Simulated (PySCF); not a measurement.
Pb(Br)2 anion (Br2Pb), SMILES [Br][Pb][Br] (connectivity only; charge and spin as stated), charge -1, multiplicity 2. Atoms are numbered in the order given.

```xyz
3

Pb     0.0000     0.0000     0.7947
Br     0.0000     2.2311    -0.9310
Br     0.0000    -2.2311    -0.9310
```
Charge -1, spin multiplicity 2.

Geometry: PBE-D3(BJ)/def2-SVPD. The multiplicity is an assumed one; other spin states were not compared. The isomer is the one that the SMILES or the coordinates give; other isomers of the formula were not compared. The def2 effective core potentials stand for the cores of Pb; spin–orbit coupling is left out.

Level of theory: PBE-D3(BJ)/def2-SVPD (PySCF).

Frequencies are harmonic and unscaled.

```
mode  ν (cm⁻¹)  IR (km/mol)  moving atoms (share of kinetic energy)
----  --------  -----------  --------------------------------------
1           42          0.4                        Br 82 %, Pb 18 %
2          147         45.5                        Br 67 %, Pb 33 %
3          157         13.9                        Br 74 %, Pb 26 %
```
